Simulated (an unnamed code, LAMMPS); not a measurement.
# Site preference of a vacancy of Hg in amorphous Hg30S21Se9 (60 atoms), part 2 of 4

Aim: make a vacancy of Hg at several sites of amorphous Hg30S21Se9 (60 atoms), relax each, and compare their energies.

unnamed code; Kohn-Sham DFT, PBEsol, PAW (set soft_1), plane waves.

The cell: 30 Hg, 21 S and 9 Se. The quench rate of 3 K/ps is many orders above laboratory rates. The network of bonds at the start is that of the classical potential that made the cell. Only the Γ point is sampled, in a cell whose shortest periodic width is 12 Å. Spin–orbit coupling is left out.

So far. Step 2 (Single point at the start): The r.m.s. force at the start is 0.36 eV/Å.

## 3. Relaxation

The atoms are relaxed in the fixed cell, aiming at the force tolerance of the input.

input.yaml reads:

```yaml
crystal:
  lattice:
    - [11.8949, 0.0, 0.0]
    - [0.0, 11.8949, 0.0]
    - [0.0, 0.0, 11.8949]
  atoms:
    [... the 60 atom lines of step 2 ...]
kpoints:
  mp_grid: { grid: [1, 1, 1] }
hamiltonian:
  xc: pbesol
  pseudopotentials: { kind: paw, paw: { folder: soft_1 }, xc_functional: pbe }
scf:
  occupations: { method: gaussian, width: 0.025 }
output:
  forces: true
relax:
  f_tol: 0.05
  max_steps: 120
```

Launch:

```
$ dft run input.yaml --threads 4 --pin off --max-ram 15872MiB --backend cpu --events-out ev --progress --plain --runs-dir out
```

Numbers of over 12 decimals in the logs are rounded to 6 here.

What it wrote:

```text
[...]
Crystal: 60 atoms, lattice volume = 1682.993 Å³
Basis set: ecut = 420 eV, 32987 PW (Γ), exchange–correlation on 160×160×160 points (8 copies of the dense FFT grid, shifted against one another)
Bands: 522, of which v1, the nominal top of the filled ones, is band 435 counted from 1 (434 counted from 0)
Symmetry: 1 space group operations
[...]
k-points: 1
[...]
SCF iter   1: F=—  HF=-477499.579848 eV  |F-HF|=—  |Δ(HF+E_count)|=         —  Δρ=3.22e-2  dr2=8.53e1  ethr=3.10e-3  ⟨swp⟩=6.0  Hψ=1861  notcnv=0  defer=21
[...]
SCF iter  15: F=—  HF=-477488.761969 eV  |F-HF|=—  |Δ(HF+E_count)|=   9.25e-6  Δρ=4.72e-5  dr2=1.96e-4  ethr=8.81e-9  ⟨swp⟩=2.0  Hψ=486  notcnv=0  defer=78  recentre
SCF iter  16: F=-477488.761948 eV  HF=-477488.761965 eV  |F-HF|=1.71e-5  |Δ(HF+E_count)|=   4.03e-6  Δρ=2.00e-5  dr2=2.87e-5  ethr=7.18e-9  ⟨swp⟩=2.0  Hψ=1211  notcnv=0
SCF 1 converged in 16 iterations: F = -477488.761948 eV  dr2 = 2.87e-5
[...]
relax step   1: F+E_penalty+E_count = -477488.76194806 eV  Δ(F+E_penalty+E_count) = +0.000e0 eV  max|allowed force component| = 1.071e0 eV/Å  Δτ_max = 0.0000 Å  (16 SCF iters, dr2 threshold 6.25e-5 eV, accepted)
[...]
relax step   2: F+E_penalty+E_count = -477491.28195087 eV  Δ(F+E_penalty+E_count) = -2.520e0 eV  max|allowed force component| = 8.601e-1 eV/Å  Δτ_max = 0.1958 Å  (7 SCF iters, dr2 threshold 7.17e-5 eV, accepted)
[...]
relax step   3: F+E_penalty+E_count = -477493.02485561 eV  Δ(F+E_penalty+E_count) = -1.743e0 eV  max|allowed force component| = 6.180e-1 eV/Å  Δτ_max = 0.1952 Å  (9 SCF iters, dr2 threshold 4.62e-5 eV, accepted)
relax step   4: F+E_penalty+E_count = -477494.21776749 eV  Δ(F+E_penalty+E_count) = -1.193e0 eV  max|allowed force component| = 5.305e-1 eV/Å  Δτ_max = 0.1950 Å  (8 SCF iters, dr2 threshold 1.00e-4 eV, accepted)
relax step   5: F+E_penalty+E_count = -477495.16324397 eV  Δ(F+E_penalty+E_count) = -9.455e-1 eV  max|allowed force component| = 5.056e-1 eV/Å  Δτ_max = 0.1955 Å  (7 SCF iters, dr2 threshold 1.00e-4 eV, accepted)
relax step   6: F+E_penalty+E_count = -477496.01808853 eV  Δ(F+E_penalty+E_count) = -8.548e-1 eV  max|allowed force component| = 4.374e-1 eV/Å  Δτ_max = 0.1967 Å  (7 SCF iters, dr2 threshold 1.00e-4 eV, accepted)
relax step   7: F+E_penalty+E_count = -477496.83378431 eV  Δ(F+E_penalty+E_count) = -8.157e-1 eV  max|allowed force component| = 3.789e-1 eV/Å  Δτ_max = 0.1957 Å  (7 SCF iters, dr2 threshold 1.00e-4 eV, accepted)
relax step   8: F+E_penalty+E_count = -477497.70255735 eV  Δ(F+E_penalty+E_count) = -8.688e-1 eV  max|allowed force component| = 7.031e-1 eV/Å  Δτ_max = 0.1949 Å  (7 SCF iters, dr2 threshold 1.00e-4 eV, accepted)
relax step   9: F+E_penalty+E_count = -477498.60217719 eV  Δ(F+E_penalty+E_count) = -8.996e-1 eV  max|allowed force component| = 3.147e-1 eV/Å  Δτ_max = 0.1950 Å  (7 SCF iters, dr2 threshold 1.00e-4 eV, accepted)
relax step  10: F+E_penalty+E_count = -477498.97880978 eV  Δ(F+E_penalty+E_count) = -3.766e-1 eV  max|allowed force component| = 1.514e0 eV/Å  Δτ_max = 0.1949 Å  (8 SCF iters, dr2 threshold 1.98e-5 eV, accepted)
relax step  11: F+E_penalty+E_count = -477499.39986649 eV  Δ(F+E_penalty+E_count) = -4.211e-1 eV  max|allowed force component| = 9.429e-1 eV/Å  Δτ_max = 0.2000 Å  (7 SCF iters, dr2 threshold 1.00e-4 eV, accepted)
relax step  12: F+E_penalty+E_count = -477499.90274076 eV  Δ(F+E_penalty+E_count) = -5.029e-1 eV  max|allowed force component| = 2.755e-1 eV/Å  Δτ_max = 0.1946 Å  (6 SCF iters, dr2 threshold 1.00e-4 eV, accepted)
relax step  13: F+E_penalty+E_count = -477500.11680662 eV  Δ(F+E_penalty+E_count) = -2.141e-1 eV  max|allowed force component| = 9.781e-1 eV/Å  Δτ_max = 0.1932 Å  (8 SCF iters, dr2 threshold 6.48e-6 eV, accepted)
relax step  14: F+E_penalty+E_count = -477500.39179294 eV  Δ(F+E_penalty+E_count) = -2.750e-1 eV  max|allowed force component| = 4.211e-1 eV/Å  Δτ_max = 0.1951 Å  (6 SCF iters, dr2 threshold 8.16e-5 eV, accepted)
relax step  15: F+E_penalty+E_count = -477500.62470900 eV  Δ(F+E_penalty+E_count) = -2.329e-1 eV  max|allowed force component| = 3.695e-1 eV/Å  Δτ_max = 0.2000 Å  (6 SCF iters, dr2 threshold 3.29e-5 eV, accepted)
relax step  16: F+E_penalty+E_count = -477500.83663150 eV  Δ(F+E_penalty+E_count) = -2.119e-1 eV  max|allowed force component| = 2.047e-1 eV/Å  Δτ_max = 0.1951 Å  (6 SCF iters, dr2 threshold 2.53e-5 eV, accepted)
relax step  17: F+E_penalty+E_count = -477500.97716977 eV  Δ(F+E_penalty+E_count) = -1.405e-1 eV  max|allowed force component| = 1.692e-1 eV/Å  Δτ_max = 0.1901 Å  (7 SCF iters, dr2 threshold 1.29e-5 eV, accepted)
relax step  18: F+E_penalty+E_count = -477501.05848085 eV  Δ(F+E_penalty+E_count) = -8.131e-2 eV  max|allowed force component| = 2.124e-1 eV/Å  Δτ_max = 0.1972 Å  (7 SCF iters, dr2 threshold 8.79e-6 eV, accepted)
relax step  19: F+E_penalty+E_count = -477501.11582088 eV  Δ(F+E_penalty+E_count) = -5.734e-2 eV  max|allowed force component| = 1.660e-1 eV/Å  Δτ_max = 0.1476 Å  (6 SCF iters, dr2 threshold 3.08e-5 eV, accepted)
relax step  20: F+E_penalty+E_count = -477501.21141554 eV  Δ(F+E_penalty+E_count) = -9.559e-2 eV  max|allowed force component| = 1.222e-1 eV/Å  Δτ_max = 0.2000 Å  (7 SCF iters, dr2 threshold 1.68e-5 eV, accepted)
relax step  21: F+E_penalty+E_count = -477501.28337654 eV  Δ(F+E_penalty+E_count) = -7.196e-2 eV  max|allowed force component| = 1.393e-1 eV/Å  Δτ_max = 0.1956 Å  (8 SCF iters, dr2 threshold 8.10e-6 eV, accepted)
relax step  22: F+E_penalty+E_count = -477501.34611156 eV  Δ(F+E_penalty+E_count) = -6.274e-2 eV  max|allowed force component| = 1.791e-1 eV/Å  Δτ_max = 0.1899 Å  (7 SCF iters, dr2 threshold 1.05e-5 eV, accepted)
relax step  23: F+E_penalty+E_count = -477501.43162323 eV  Δ(F+E_penalty+E_count) = -8.551e-2 eV  max|allowed force component| = 1.616e-1 eV/Å  Δτ_max = 0.1953 Å  (6 SCF iters, dr2 threshold 3.21e-5 eV, accepted)
relax step  24: F+E_penalty+E_count = -477501.51100173 eV  Δ(F+E_penalty+E_count) = -7.938e-2 eV  max|allowed force component| = 1.108e-1 eV/Å  Δτ_max = 0.2000 Å  (6 SCF iters, dr2 threshold 2.12e-5 eV, accepted)
[...]
relax step  34: F+E_penalty+E_count = -477501.97190196 eV  Δ(F+E_penalty+E_count) = -3.213e-2 eV  max|allowed force component| = 8.556e-2 eV/Å  Δτ_max = 0.0586 Å  (5 SCF iters, dr2 threshold 2.03e-5 eV, accepted)
relax step  35: F+E_penalty+E_count = -477502.01320086 eV  Δ(F+E_penalty+E_count) = -4.130e-2 eV  max|allowed force component| = 1.212e-1 eV/Å  Δτ_max = 0.1697 Å  (9 SCF iters, accepted)
relax step  36: F+E_penalty+E_count = -477502.07788367 eV  Δ(F+E_penalty+E_count) = -6.468e-2 eV  max|allowed force component| = 2.217e-1 eV/Å  Δτ_max = 0.1924 Å  (7 SCF iters, dr2 threshold 4.53e-6 eV, accepted)
relax step  37: F+E_penalty+E_count = -477502.16491922 eV  Δ(F+E_penalty+E_count) = -8.704e-2 eV  max|allowed force component| = 3.717e-1 eV/Å  Δτ_max = 0.1966 Å  (6 SCF iters, dr2 threshold 4.92e-5 eV, accepted)
relax step  38: F+E_penalty+E_count = -477502.27829261 eV  Δ(F+E_penalty+E_count) = -1.134e-1 eV  max|allowed force component| = 3.264e-1 eV/Å  Δτ_max = 0.1952 Å  (5 SCF iters, dr2 threshold 1.00e-4 eV, accepted)
relax step  39: F+E_penalty+E_count = -477502.36426743 eV  Δ(F+E_penalty+E_count) = -8.597e-2 eV  max|allowed force component| = 3.130e-1 eV/Å  Δτ_max = 0.1945 Å  (5 SCF iters, dr2 threshold 8.22e-5 eV, accepted)
relax step  40: F+E_penalty+E_count = -477502.44510589 eV  Δ(F+E_penalty+E_count) = -8.084e-2 eV  max|allowed force component| = 1.805e-1 eV/Å  Δτ_max = 0.1952 Å  (5 SCF iters, dr2 threshold 7.55e-5 eV, accepted)
relax step  41: F+E_penalty+E_count = -477502.51185568 eV  Δ(F+E_penalty+E_count) = -6.675e-2 eV  max|allowed force component| = 1.287e-1 eV/Å  Δτ_max = 0.1928 Å  (6 SCF iters, dr2 threshold 1.08e-5 eV, accepted)
relax step  42: F+E_penalty+E_count = -477502.56619224 eV  Δ(F+E_penalty+E_count) = -5.434e-2 eV  max|allowed force component| = 7.389e-2 eV/Å  Δτ_max = 0.2000 Å  (7 SCF iters, dr2 threshold 5.51e-6 eV, accepted)
relax step  43: F+E_penalty+E_count = -477502.58896666 eV  Δ(F+E_penalty+E_count) = -2.277e-2 eV  max|allowed force component| = 6.395e-2 eV/Å  Δτ_max = 0.1965 Å  (9 SCF iters, accepted)
relax step  44: F+E_penalty+E_count = -477502.60057939 eV  Δ(F+E_penalty+E_count) = -1.161e-2 eV  max|allowed force component| = 5.530e-2 eV/Å  Δτ_max = 0.0362 Å  (8 SCF iters, accepted)
relax step  45: F+E_penalty+E_count = -477502.57074769 eV  Δ(F+E_penalty+E_count) = +2.983e-2 eV  max|allowed force component| = 1.726e-1 eV/Å  Δτ_max = 0.2000 Å  (10 SCF iters, rejected (line search))
[...]
relax step  46: F+E_penalty+E_count = -477502.61178901 eV  Δ(F+E_penalty+E_count) = -1.121e-2 eV  max|allowed force component| = 4.473e-2 eV/Å  Δτ_max = 0.0964 Å  (9 SCF iters, accepted)
SCF converged after 9 iterations
Free energy (F): -477502.611789 eV
[...]
Internal energy: -477502.611789 eV  (E = F + TS)
E sigma→0 (E₀):  -477502.611789 eV
Fermi energy:    7.810112 eV
[...]
Σ components = -477502.611789   (vs F -477502.611789, Δ=0.00e0)
--- Forces (eV/Å), atoms counted from 1 ---
  atom   1  Hg     0.00817671     0.00360177     0.00170171
  atom   2  Hg    -0.00041524    -0.00314543    -0.00184487
  atom   3  Hg    -0.00228245     0.00498335     0.00232553
  atom   4  Hg    -0.00211232    -0.00817948     0.01943667
[...]
atom  60  Se    -0.00099217     0.00947034     0.00707604
  max |Σ_I F_I| component: 4.02e-5 eV/Å
--- Relaxed structure (46 steps of the walk, 45 accepted, 0 SCFs on fresh bases) ---
  F+E_penalty+E_count = -477502.61178901 eV   max|allowed force component| = 4.473e-2 eV/Å
  atoms:
    - { symbol: Hg, position: [0.778829, 0.642973, 0.475615] }
    - { symbol: Hg, position: [0.067416, -0.022142, -0.054379] }
    - { symbol: Hg, position: [0.364035, 0.285211, 0.740996] }
    - { symbol: Hg, position: [0.376758, 0.681864, 0.429091] }
[...]
- { symbol: Se, position: [0.383811, 0.054577, 0.835003] }
```

Run time: 15 min. Hardware: 4 threads of Arm Neoverse V1, shared host; peak memory 2.4 GiB.

The relaxation converged after 46 steps, 13.8 eV below its start, with a largest force component of 0.045 eV/Å.

## 4. Single point at the relaxed geometry

The electronic structure is read at the final geometry, in a run of its own.

input.yaml reads:

```yaml
crystal:
  lattice:
    - [11.8949, 0.0, 0.0]
    - [0.0, 11.8949, 0.0]
    - [0.0, 0.0, 11.8949]
  atoms:
    - { symbol: Hg, position: [0.77883, 0.64297, 0.47562] }
    - { symbol: Hg, position: [0.06742, 0.97786, 0.94562] }
    - { symbol: Hg, position: [0.36404, 0.28521, 0.741] }
    - { symbol: Hg, position: [0.37676, 0.68186, 0.42909] }
    - { symbol: Hg, position: [0.71723, 0.92055, 0.65813] }
    - { symbol: Hg, position: [0.26657, 0.92266, 0.1752] }
    [... 48 atom lines left out ...]
    - { symbol: Se, position: [0.76448, 0.3427, 0.2444] }
    - { symbol: Se, position: [0.14146, 0.40032, 0.52494] }
    - { symbol: Se, position: [0.2956, 0.44686, 0.85615] }
    - { symbol: Se, position: [0.43186, 0.82273, 0.2593] }
    - { symbol: Se, position: [0.58891, 0.77895, 0.93543] }
    - { symbol: Se, position: [0.38381, 0.05458, 0.835] }
kpoints:
  mp_grid: { grid: [1, 1, 1] }
hamiltonian:
  xc: pbesol
  pseudopotentials: { kind: paw, paw: { folder: soft_1 }, xc_functional: pbe }
scf:
  occupations: { method: gaussian, width: 0.025 }
output:
  forces: true
  stress: true
  populations: true
  dos:
    method: { smearing: { sigma: 0.1 } }
    de: 0.1
    projected: { site_lists: { Hg: [Hg], S: [S], Se: [Se] } }
  eigenvalues: true
  write_density: true
  write_potential: true
  volumetric_format: npy
  elf: true
```

What it wrote:

```text
[...]
Crystal: 60 atoms, lattice volume = 1682.993 Å³
Basis set: ecut = 420 eV, 32987 PW (Γ), exchange–correlation on 160×160×160 points (8 copies of the dense FFT grid, shifted against one another)
Bands: 522, of which v1, the nominal top of the filled ones, is band 435 counted from 1 (434 counted from 0)
Symmetry: 1 space group operations
[...]
k-points: 1
[...]
SCF iter   1: F=—  HF=-477512.727510 eV  |F-HF|=—  |Δ(HF+E_count)|=         —  Δρ=3.17e-2  dr2=4.85e1  ethr=3.10e-3  ⟨swp⟩=6.0  Hψ=2060  notcnv=0  defer=23
[...]
SCF iter  12: F=-477502.611785 eV  HF=-477502.611785 eV  |F-HF|=8.42e-8  |Δ(HF+E_count)|=   5.69e-7  Δρ=1.38e-6  dr2=8.86e-8  ethr=1.15e-11  ⟨swp⟩=18.0  Hψ=4933  notcnv=0
SCF 1 converged in 12 iterations: F = -477502.611785 eV  dr2 = 8.86e-8
[...]
SCF converged after 12 iterations
Free energy (F): -477502.611785 eV
[...]
Internal energy: -477502.611785 eV  (E = F + TS)
E sigma→0 (E₀):  -477502.611785 eV
Fermi energy:    7.810102 eV
[...]
--- Forces (eV/Å), atoms counted from 1 ---
  atom   1  Hg     0.00824448     0.00436799     0.00157224
  atom   2  Hg    -0.00057627    -0.00322596    -0.00150641
  atom   3  Hg    -0.00226301     0.00467045     0.00183357
  atom   4  Hg    -0.00201686    -0.00795560     0.01936941
  atom   5  Hg    -0.00966540    -0.00616770    -0.00396656
  atom   6  Hg     0.02933486    -0.00340616    -0.00270709
  atom   7  Hg    -0.00941666     0.00284596    -0.00075226
  atom   8  Hg    -0.00720996     0.00131303     0.00610850
  atom   9  Hg     0.00050874     0.00339565     0.00943649
  atom  10  Hg    -0.00213622     0.00733387     0.00001187
  atom  11  Hg    -0.00755074     0.00544815    -0.00565211
  atom  12  Hg    -0.01286579     0.00079236     0.00270853
  atom  13  Hg     0.00068492     0.00502404     0.01785241
  atom  14  Hg    -0.01976171     0.00780688     0.02056770
[...]
atom  59  Se     0.00516681    -0.00192212    -0.00649365
  atom  60  Se    -0.00090720     0.00944640     0.00772228
  max |Σ_I F_I| component: 2.71e-5 eV/Å
--- Stress (GPa, compression-positive) ---
       -0.360133       0.075707       0.046928
        0.075707      -0.435206       0.117102
        0.046928       0.117102      -0.360777
  P = ⅓ Tr σ = -0.3854 GPa (-3.854 kbar)
--- Band table (eV) ---
[...]
--- Löwdin populations: 60 sites ---
  site symbol       q [e]
     0     Hg     19.2587
     1     Hg     19.4869
     2     Hg     19.0433
[...]
59     Se     16.4007
  spilling = 0.007669 (of n_electrons = 870.000000)
```

Elapsed: 46 s, on 4 threads; peak memory 2.4 GiB.

The run gave:

```
free energy                                      : -477502.6118 eV
free energy per atom                             : -7958.3769 eV/atom
SCF cycles                                       : 12
pressure                                         : -0.3854 GPa
r.m.s. force component                           : 0.01066 eV/Å
longest force                                    : 0.05412 eV/Å
Fermi energy                                     : 7.81 eV
gap (highest filled to lowest empty level) : 1.188 eV
spilling of the projection                       : 0.007669
```

States in the cell by windows of 1 eV, zero at the Fermi level; the larger projections on atomic orbitals stand beside the total:

| from (eV) | to (eV) | total | Hg d | S p | Hg s | Se p | S s |
| --- | --- | --- | --- | --- | --- | --- | --- |
| -18 | -16 | 0.0 | 0.0 | 0.0 | 0.0 | 0.0 | 0.0 |
| -16 | -15 | 5.6 | 0.1 | 0.5 | 0.2 | 0.1 | 3.9 |
| -15 | -14 | 4.4 | 0.1 | 0.1 | 0.2 | 0.1 | 1.7 |
| -14 | -13 | 24.5 | 1.9 | 0.2 | 2.4 | 0.1 | 11.8 |
| -13 | -12 | 17.9 | 1.2 | 0.2 | 0.9 | 0.2 | 12.1 |
| -12 | -11 | 7.6 | 0.5 | 0.6 | 0.3 | 0.1 | 4.6 |
| -11 | -9 | 0.0 | 0.0 | 0.0 | 0.0 | 0.0 | 0.0 |
| -9 | -8 | 13.5 | 10.2 | 1.9 | 0.8 | 0.2 | 0.3 |
| -8 | -7 | 118.3 | 103.7 | 8.0 | 2.1 | 2.9 | 1.0 |
| -7 | -6 | 160.8 | 151.5 | 3.8 | 1.7 | 1.7 | 1.3 |
| -6 | -5 | 31.3 | 12.8 | 6.5 | 7.7 | 3.0 | 0.7 |
| -5 | -4 | 30.4 | 5.3 | 9.9 | 9.2 | 3.9 | 1.3 |
| -4 | -3 | 31.6 | 3.1 | 15.4 | 5.3 | 6.0 | 0.8 |
| -3 | -2 | 36.1 | 2.7 | 21.3 | 2.1 | 7.9 | 0.3 |
| -2 | -1 | 46.2 | 3.6 | 25.1 | 2.1 | 12.9 | 0.2 |
| -1 | 0 | 11.7 | 0.7 | 6.4 | 0.9 | 2.9 | 0.0 |
| 0 | 1 | 4.4 | 0.2 | 1.2 | 1.3 | 0.8 | 0.2 |
| 1 | 2 | 31.5 | 0.8 | 8.5 | 10.2 | 5.0 | 0.9 |
| 2 | 3 | 33.2 | 0.6 | 8.5 | 8.5 | 3.2 | 0.5 |
| 3 | 4 | 23.1 | 0.1 | 2.1 | 1.4 | 0.8 | 0.1 |
| 4 | 5 | 30.6 | 0.1 | 1.3 | 0.7 | 0.5 | 0.0 |

The stored curve holds about 540 of the 870 electrons; the rest, give or take the few that broadening carries across the Fermi level, lie in deeper levels below its range.

The levels nearest the highest filled one (over half full), pooled over k-points and spins:

| level less the highest filled one (eV) | occupation |
| --- | --- |
| -0.421 | 2 |
| -0.393 | 2 |
| -0.274 | 2 |
| -0.252 | 2 |
| -0.0794 | 2 |
| 0 | 2 |
| 1.19 | 0 |
| 1.35 | 0 |
| 1.65 | 0 |
| 1.68 | 0 |
| 1.74 | 0 |
| 1.82 | 0 |

Electrostatic potential energy in the ac plane at fractional y = 0.682, with atoms of Hg and S and Se within 0.2 Å of it. With pseudopotentials it is smooth inside the atoms' cores, unlike the true potential.

Values in eV, 13 rows by 16 columns, each cell a mean:
```
  3  11   8   5  11  12  12  11   9   6   9  11  12  11   1 -12
 -2  10   7  -5   0  10  12  12  10   4   3  10  12  10  -3 -20
 -8   2  -8 -35 -29   5  11  11  10   4   2   9  11  12  10   4
-26  -7   3 -14  -8   9  12  12  12  11  10  11  12  12  12   3
  6   8  11  11  11  12  12  11   5   6  11  12  12  12  12  10
  7   8  10  11  12  11  10   3 -30 -24   8   8   2   7  11  10
 10   7  -5  -1   7 -12 -18   0 -11  -5   9  -7 -32 -14   9  11
 12   6  -8  -4   2 -30 -35  -6  11  12  11   2 -14  -2  10  12
 10   1  -5   6   9   1  -2   8  12  12   9   5   8  11  12  12
  5 -28 -35  -6  11  12  11  11  11  10  -3   2  -3  10  12  11
  8 -11 -17   3  11  12  10  -3 -12   3  -1  -1  -2  10  12  12
 12   9  -9 -16   7  12   7 -26 -36 -11   9   9   9   8  10  12
 11   9 -21 -29   2  12  10  -2 -10   4  11  12  11   9  10  10
```
Columns run along a (11.9 Å; values clipped at the 3rd and 97th percentile), rows up along c (11.9 Å). Atoms in or near the plane, at fractional coordinates: Hg at (0.38, 0.43), Hg at (0.51, 0.11), Hg at (0.13, 0.25), Hg at (0.23, 0.79), S at (0.55, 0.55), S at (0.19, 0.05), Se at (0.71, 0.23).

ELF in the ac plane at fractional y = 0.682, with atoms of Hg and S and Se within 0.2 Å of it. It is the smooth field of the valence electrons, not physical close to the nuclei.

Values, 13 rows by 16 columns, each cell a mean:
```
0.28 0.20 0.54 0.53 0.32 0.07 0.03 0.15 0.41 0.55 0.43 0.14 0.06 0.21 0.33 0.40
0.30 0.16 0.18 0.32 0.31 0.24 0.14 0.11 0.29 0.37 0.29 0.18 0.04 0.18 0.36 0.40
0.68 0.59 0.32 0.58 0.49 0.34 0.25 0.11 0.12 0.26 0.30 0.23 0.04 0.06 0.21 0.49
0.71 0.73 0.31 0.40 0.39 0.27 0.13 0.04 0.07 0.11 0.13 0.08 0.01 0.02 0.25 0.75
0.48 0.36 0.12 0.12 0.13 0.06 0.06 0.43 0.73 0.64 0.25 0.03 0.06 0.04 0.07 0.34
0.23 0.19 0.30 0.29 0.11 0.14 0.22 0.74 0.53 0.68 0.56 0.18 0.31 0.22 0.09 0.16
0.16 0.52 0.79 0.73 0.35 0.38 0.40 0.43 0.73 0.82 0.37 0.34 0.49 0.36 0.17 0.08
0.14 0.59 0.71 0.66 0.35 0.50 0.58 0.33 0.25 0.24 0.10 0.26 0.38 0.31 0.15 0.03
0.17 0.32 0.39 0.32 0.18 0.29 0.29 0.19 0.05 0.08 0.35 0.47 0.37 0.16 0.03 0.02
0.28 0.49 0.56 0.36 0.10 0.09 0.19 0.17 0.10 0.33 0.70 0.44 0.75 0.50 0.04 0.05
0.19 0.36 0.38 0.31 0.16 0.04 0.17 0.30 0.36 0.31 0.69 0.56 0.71 0.36 0.09 0.04
0.07 0.42 0.66 0.67 0.73 0.16 0.22 0.47 0.59 0.36 0.27 0.42 0.32 0.27 0.27 0.08
0.11 0.62 0.71 0.47 0.87 0.26 0.15 0.33 0.34 0.30 0.18 0.06 0.19 0.29 0.27 0.20
```
Columns run along a (11.9 Å), rows up along c (11.9 Å). Atoms in or near the plane, at fractional coordinates: Hg at (0.38, 0.43), Hg at (0.51, 0.11), Hg at (0.13, 0.25), Hg at (0.23, 0.79), S at (0.55, 0.55), S at (0.19, 0.05), Se at (0.71, 0.23).

The highest filled and lowest empty levels differ by 1.19 eV (at Γ alone); a semilocal functional tends to put such gaps too low. In a disordered cell it changes from sample to sample, and tail or defect levels can set it.

(Continued in part 3 of 4.)

[Logs are printed without paths, hosts, clocks, repeated set-up lines and the standing remarks that a program may print on its own settings, such as how far it seeks lower states.]

[Hosts, paths, dates, database ids (printed as entryN), source tags and the programs' standing remarks are cut or masked in the printed files.]
